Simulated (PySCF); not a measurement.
Gas-phase reaction: 3 Ge(CH3)4 ⇌ 3 GeH3 + C3H6 (propylene) + 3 C3H7 (n-propyl)

Method: PySCF energies plus ideal-gas RRHO corrections (1 bar). † marks an energy on the PBE0/def2-TZVP geometry and frequencies. CCSD(T) freezes the core. Open shells (unrestricted): GeH3 (multiplicity 2), C3H7 (n-propyl) (multiplicity 2); the rest are closed-shell singlets. Ge: all electrons, no relativistic terms. No R ln 2 is added for the mirror-image form of C3H7 (n-propyl). GeH3: computed as isolated molecules; such fragments, hydroxides, amides, oligomers or adducts are transient or little studied in the gas. CCSD(T) isn't extrapolated to the basis-set limit. The harmonic model lacks anharmonicity and excited electronic states, which grow with temperature; levels with a mode under 35 cm⁻¹ are left out. Internal rotation in Ge(CH3)4, C3H6 (propylene), C3H7 (n-propyl) is treated as a harmonic vibration of one conformer, which makes the entropy rough.

ΔH° and ΔS° at 298 K: BLYP/def2-TZVP† 1143 kJ, 685 J/K; CCSD(T)/def2-SVP† 1175 kJ, 685 J/K; HF/def2-TZVP† 907 kJ, 685 J/K; M06-2X/def2-TZVP† 1322 kJ, 685 J/K.

### Question
With the heat capacities included, give log10 K (1 bar) at 500, 1000, 1200, 1600, 2500 K from BLYP/def2-TZVP†, CCSD(T)/def2-SVP†, HF/def2-TZVP†, M06-2X/def2-TZVP†.

### Answer
| T (K) | BLYP/def2-TZVP† | CCSD(T)/def2-SVP† | HF/def2-TZVP† | M06-2X/def2-TZVP† |
|---|---|---|---|---|
| 500 | -83.9 | -87.3 | -59.3 | -102.6 |
| 1000 | -25.2 | -26.9 | -12.9 | -34.6 |
| 1200 | -15.6 | -17.0 | -5.3 | -23.4 |
| 1600 | -3.7 | -4.8 | 4.0 | -9.6 |
| 2500 | 8.8 | 8.1 | 13.7 | 5.0 |
